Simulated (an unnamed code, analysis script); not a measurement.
# MnSb: energy and field at fixed moment, checked by hand

Runs at fixed total moment give both an energy and the field that holds the moment. Check by hand that one is the integral of the other for MnSb, and predict a withheld energy.

Calculated with the unnamed code; PBEsol, PAW set soft_1 (files made for PBE).

The database entry behind the starting cell differs from later determinations by our own check (a about 0.5 % long), so it need not match the best structure at ambient conditions.

## (1) The structure

Symmetry: P6_3/mmc, No. 194, hexagonal system. The conventional cell has a = 4.150 Å, b = 4.150 Å, c = 5.780 Å, α = 90.00°, β = 90.00°, γ = 120.00°. Mn has 6 Sb at 2.80 Å and 2 Mn at 2.89 Å nearest. Nearest to Sb lie 6 Mn at 2.80 Å. Farther neighbours are not listed.

The cell of this run holds 4 atoms, 2 of them with a starting moment; values «a cell» refer to the cell of the run in question.

## (2) One of the runs

Input file input.yaml:

```yaml
crystal:
  lattice:
    - [4.15, 0.0, 0.0]
    - [-2.075, 3.5940054257, 0.0]
    - [0.0, 0.0, 5.78]
  atoms:
    - { symbol: Mn, position: [0.0, 0.0, 0.0], spin: 0.4855 }
    - { symbol: Mn, position: [0.0, 0.0, 0.5], spin: 0.4855 }
    - { symbol: Sb, position: [0.3333333333, 0.6666666667, 0.25] }
    - { symbol: Sb, position: [0.6666666667, 0.3333333333, 0.75] }
magnetization:
  spin_polarized: true
  initial_magnetization: 0.971
  spin_locking: { lock_magnetization: hard }
kpoints:
  mp_grid: { grid: [11, 11, 7] }
hamiltonian:
  xc: pbesol
  pseudopotentials: { kind: paw, paw: { folder: soft_1 }, xc_functional: pbe }
scf:
  occupations: { method: fermi_dirac, width: 0.05 }
  max_iter: 120
  convergence: { dr2_threshold: 1.0e-08 }
  lower_state_search: "off"
basis:
  ecutwfc: 420.0
```

On the command line:

```bash
dft run input.yaml --threads 1 --pin off --max-ram 2560MiB --backend cpu --events-out ev --progress --plain --runs-dir out
```

Numbers of over 12 decimals in the logs are rounded to 6 here.

What it wrote:

```text
Engine: dft, aarch64-unknown-linux-gnu
Pseudopotentials: kind: paw
Pseudopotential: Mn, paw, valence charge 15, recommended cutoff 420 eV (normal), soft_1/Mn.paw
Pseudopotential: Sb, paw, valence charge 15, recommended cutoff 420 eV (normal), soft_1/Sb.paw
Functional definition: PBEsol
  exchange = pbesol_x
  correlation = pbesol_c
Crystal: 4 atoms, lattice volume = 86.209 Å³
[...]
E_nonlocal   = 1709.348908
  E_hartree    = 3107.320997
  E_xc         = -407.476204
  E_vxc        = -452.754903  (∫ρ·V_xc dr)
  E_paw        = -11537.808453  (= ΣΔE_a)
  E_vpaw       = -1425.710487  (= ΣTr[D̂ρ^β])
  E_aug_tail   = 0.000471  (compensation charges beyond the density's cutoff)
  E_ewald      = -6542.174698
  E_core_change = 1.003011  (= ΣΔE_core)
  E_smearing   = -0.085519  (= −TS)
  E_closure    = -0.000000  (closes the sum)
  Σ components = -20551.683500   (vs F -20551.683500, Δ=0.00e0)
[key lines of the parts left out:]
SCF converged after 17 iterations
Magnetization: 0.9710 μB (30.4855 up, 29.5145 down)
Free energy (F): -20551.683500 eV
Fermi energy:    11.524302 (↑ 11.328066, ↓ 11.720538) eV
```

It took 33 s on 1 thread of Arm Neoverse V1, shared host; peak memory 0.5 GiB.

## (3) The table

The runs differ in the fixed total moment M alone. Energies count from a run without spin. The field is B = (E_F↑ − E_F↓)/2μB.

| M (μB a cell) | E (meV a cell) | B (T) |
| --- | --- | --- |
| 0.971 | -104.71 | -3390 |
| 1.943 | -367.48 | -5726 |
| 2.914 | -727.83 | -6917 |
| 3.886 | ? | -7058 |
| 4.857 | -1501.06 | -6152 |
| 5.829 | -1803.00 | -4297 |
| 6.8 | -1925.61 | 465 |
| 7.771 | -1701.43 | 7786 |
| 8.743 | -1027.19 | 15533 |

Wanted: E at M = 3.886 μB.

## (4) The relation

Moving δN electrons from the down to the up channel costs (E_F↑ − E_F↓) δN and raises M by 2 μB δN, so dE/dM = (E_F↑ − E_F↓)/2μB = B, and one tesla is 0.05788 meV per μB. Between neighbours the trapezoid rule gives ΔE ≈ ½ (B₁ + B₂) ΔM × 0.05788:

| from M | to M | ΔE by the rule (meV) | ΔE of the runs (meV) |
| --- | --- | --- | --- |
| 0.971 | 1.943 | -256.46 | -262.77 |
| 1.943 | 2.914 | -355.29 | -360.35 |
| 2.914 | 3.886 | -393.13 | ? |
| 3.886 | 4.857 | -371.24 | ? |
| 4.857 | 5.829 | -293.96 | -301.94 |
| 5.829 | 6.8 | -107.70 | -122.61 |
| 6.8 | 7.771 | 231.88 | 224.18 |
| 7.771 | 8.743 | 656.00 | 674.24 |

So E(3.886) ≈ -727.83 + ½ × (-6917 + -7058) × 0.972 × 0.05788 = -1121 meV.

## (5) Where the field vanishes

B changes sign from negative to positive between 5.829 and 6.8 μB, a minimum of E. Linear interpolation puts B = 0 at M = 5.829 + 4297 × 0.971 / 4762 = 6.71 μB.

## (6) What came out

* predicted energy: -1121 meV
* computed energy: -1128 meV
* moment at B = 0, by hand and by a free run: 6.71 and 6.73 μB

**Reading.** The rule predicts -1121 meV, and the run gave -1128 meV; the trapezoid rule takes B as linear between the points. A free run settled at 6.73 μB, against 6.71 μB by hand. Only parallel starts were used; spin–orbit coupling and spin fluctuations are left out. Energies are free energies at a smearing of 0.05 eV, and with partly filled levels differences shift, at times strongly, as the smearing goes to zero. In doubt: the program's search for lower states was switched off, so a lower magnetic state than those reached may exist.

[Logs and program files are shortened in this print: banners, set-up blocks, solver, clock and traceback lines can be left out without a mark of their own.]

[Logs are printed without paths, hosts, clocks, repeated set-up lines and the standing remarks that a program may print on its own settings, such as how far it seeks lower states.]

[Hosts, paths, dates, database ids (printed as entryN), source tags and the programs' standing remarks are cut or masked in the printed files.]
